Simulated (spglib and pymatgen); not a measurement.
## LuAlCu: one structure

The cell below is in an arbitrary setting: basis, origin, orientation and order of atoms are not standard.

```
CELL_PARAMETERS angstrom
      5.30368     0.00000     0.00000
      0.00000     5.35150     0.00000
     -2.65184    -2.67575     3.66300
ATOMIC_POSITIONS crystal
  Al 0.11535 0.76986 0.55748
  Al 0.11535 0.26986 0.55748
  Cu 0.61535 0.76986 0.05748
  Cu 0.11535 0.76986 0.05748
  Lu 0.49290 0.39741 0.31258
  Lu 0.73780 0.14231 0.80238
```

Question: Determine the space group and list the independent atoms.

Answer: Orthorhombic, point group mmm, Pearson symbol oI12; the primitive cell holds 6 atoms. Sites, in one of the equivalent choices of origin:

Space group Imma (No. 74); a = 5.3037 Å, b = 5.3515 Å, c = 7.3260 Å, α = 90.00°, β = 90.00°, γ = 90.00°

```
atom  site  symmetry       x       y       z
----  ----  --------  ------  ------  ------
Lu      4e       mm2  0.0000  0.7500  0.1224
Al      4b     2/m..  0.0000  0.0000  0.5000
Cu      4c     .2/m.  0.2500  0.2500  0.2500
```

Coordinates from mp-1222329 of the Materials Project (computed, not measured). By spglib and pymatgen, symprec 0.01 Å.
